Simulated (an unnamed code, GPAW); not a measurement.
# Polarising 1T-GeClBr under honeycomb BP, AB with a field along the normal

The dipole of the cell at several fields, atoms fixed. What does the strongest field give, and what length does the slope stand for?

How it was computed: GPAW 26.7.0, plane waves (500 eV), PAW setups, PBE, 12×12 mesh, a dipole layer in the vacuum; geometry relaxed without an applied field with the unnamed code. The cell's area is 9.92 Å², and e/ε0 = 180.95 V Å.

Results, with one row withheld:

| field (V/Å) | dipole (e Å) |
| --- | --- |
| −0.2 | −0.1092 |
| −0.1 | −0.0639 |
| −0.05 | −0.0413 |
| 0.05 | 0.0041 |
| 0.1 | 0.0269 |
| 0.2 | 0.0725 |
| 0.3 | ? |

Q: What is the dipole at 0.3 V/Å?

A: A line through the 6 points has the slope α = 0.454 e Å per V/Å and the intercept p₀ = −0.0185 e Å (r.m.s. residual 1.0e−04). At 0.3 V/Å it gives p = −0.0185 + 0.454 × 0.3 = 0.1178 e Å; the run gives 0.1183 e Å, so the response stays linear to 0.4 % of the induced part. Dividing by ε0 and the area: α/(ε0 A) = 0.454 × 180.95 / 9.92 = 8.28 Å, against 7.01 Å between the outer nuclei. For a gapped layer this length is t(1 − 1/ε), so it fixes ε only once a thickness t is chosen.

Caveats: This is the electronic response alone; ions that move would add to it in polar layers. No run was spin-polarised, so magnetic states weren't tested.

Measured cost (GeBPBrCl, 5 atoms), on shared hosts:

| program | run | level | k-mesh | cutoff | hardware | runs | wall time |
| --- | --- | --- | --- | --- | --- | --- | --- |
| unnamed code | cell relaxation | PBE+D3(BJ) | 12×12×1 | 420 eV | 4 threads of Arm Neoverse V1 | 1 | 43 s |
